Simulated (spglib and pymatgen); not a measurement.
NaZr2PdF11 in C2/m

```cif
data_F22Na2Pd2Zr4
_chemical_formula_sum 'Na2 Zr4 Pd2 F22'
_space_group_name_H-M_alt 'C2/m'
_space_group_IT_number 12
_space_group_name_Hall '-C 2y'
_cell_length_a 9.41866
_cell_length_b 6.97621
_cell_length_c 7.96573
_cell_angle_alpha 90.000
_cell_angle_beta 115.832
_cell_angle_gamma 90.000
loop_
_atom_site_label
_atom_site_type_symbol
_atom_site_symmetry_multiplicity
_atom_site_Wyckoff_symbol
_atom_site_fract_x
_atom_site_fract_y
_atom_site_fract_z
_atom_site_occupancy
Na1 Na 2 a 0.00000 0.00000 0.00000 1
Zr1 Zr 4 i 0.00034 0.50000 0.23193 1
Pd1 Pd 2 c 0.50000 0.50000 0.50000 1
F1 F 8 j 0.00968 0.21006 0.29968 1
F2 F 2 d 0.00000 0.50000 0.50000 1
F3 F 4 g 0.00000 0.33254 0.00000 1
F4 F 4 i 0.25826 0.00000 0.64987 1
F5 F 4 i 0.26615 0.00000 0.11036 1
```

Q: How many optical modes are there at Γ, of which symmetry, and which show in IR and Raman spectra?

A: Point group 2/m, 15 atoms in the primitive cell, 45 modes. Γ = 10Ag + 8Bg + 10Au + 17Bu. Acoustic: Au + 2Bu. IR active: 9Au + 15Bu. Raman active: 10Ag + 8Bg. Silent: none. (Labels as in phonopy's character tables, standard setting.)

Coordinates from mp-16291 of the Materials Project (computed, not measured). (spglib and pymatgen; tolerance 0.01 Å.)
